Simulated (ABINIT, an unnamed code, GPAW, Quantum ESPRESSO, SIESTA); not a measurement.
## One structure in several programs: TePd (P1, 4 atoms in the cell)

Self-consistent single point.

```yaml
crystal:
  lattice:
    - [4.18201, 0.00000, 0.00000]
    - [-2.09101, 3.62173, 0.00000]
    - [0.00000, 0.00000, 5.73800]
  atoms:
    - { symbol: Te, position: [0.32786, 0.67168, 0.24168] }
    - { symbol: Te, position: [0.67485, 0.32971, 0.75134] }
    - { symbol: Pd, position: [0.99986, 0.99754, 0.00645] }
    - { symbol: Pd, position: [0.99743, 0.00107, 0.50053] }
```

Shared settings, as the unnamed code writes them: kpoints.mp_grid.grid = 3 3 2; scf.occupations.method = fermi_dirac; scf.occupations.width = 0.05 eV. Potentials and cutoffs stand in the table.

```csv
code,model,pressure (GPa),largest force (eV/Å),cutoff
ABINIT,"PBEsol, PAW (JTH v2.0 PBE PAW, files made for PBE)",-1.86,0.379,48 Ry
Quantum ESPRESSO,"PBEsol, GBRV 1.5 ultrasoft (PBESOL) pseudopotentials",-1.71,0.382,40 Ry
unnamed code,"PBEsol, PAW files made with PBE",-2.85,0.386,default
SIESTA,"GGA PBEsol, numerical atomic orbitals DZP, PseudoDojo PBEsol standard norm-conserving potentials (rewritten from UPF to PSML)",-2.87,0.392,grid 400 Ry
GPAW,"PBEsol, GPAW PAW datasets PBEsol (made by gpaw-setup)",-3.16,0.364,600 eV
```

Size of the force on each atom (eV/Å): Sizes of forces hide their directions.

```
code                Te1    Te2    Pd3    Pd4
----------------  -----  -----  -----  -----
ABINIT            0.147  0.379  0.246  0.046
Quantum ESPRESSO  0.146  0.382  0.254  0.047
unnamed           0.176  0.386  0.231  0.041
SIESTA            0.108  0.392  0.315  0.061
GPAW              0.158  0.364  0.224  0.039
```

On the unnamed code's run: spin-orbit coupling is off. Spin polarisation is off.

The spread over the programs that give each value: pressure within 1.45 GPa; largest force within 0.028 eV/Å.

SIESTA uses small atom-centred bases, whose incompleteness enters pressures, forces and empty levels differently from a plane-wave cutoff. The unnamed code's pressure is given at a fixed set of plane waves, as the other plane-wave codes print theirs; with its correction for the finite basis it is -2.80 GPa.

On the base mesh (5 5 3) the same programs gave: the unnamed code pressure -3.43 GPa; Quantum ESPRESSO pressure -2.29 GPa; ABINIT pressure -2.48 GPa; GPAW pressure -3.72 GPa; SIESTA pressure -3.43 GPa.

The values differ from the base mesh's, so the mesh still matters here: the table compares the programs at equal settings.

The starting cell comes from a database of computed structures (which also holds hypothetical and non-ambient phases and stackings), without a prior relaxation at this level. Its atoms were displaced at random from the sites of space group no. 194.

Left out of this page: CP2K (on another mesh); Elk (not drawn, or without a comparable value).

Keys are those of the unnamed code.
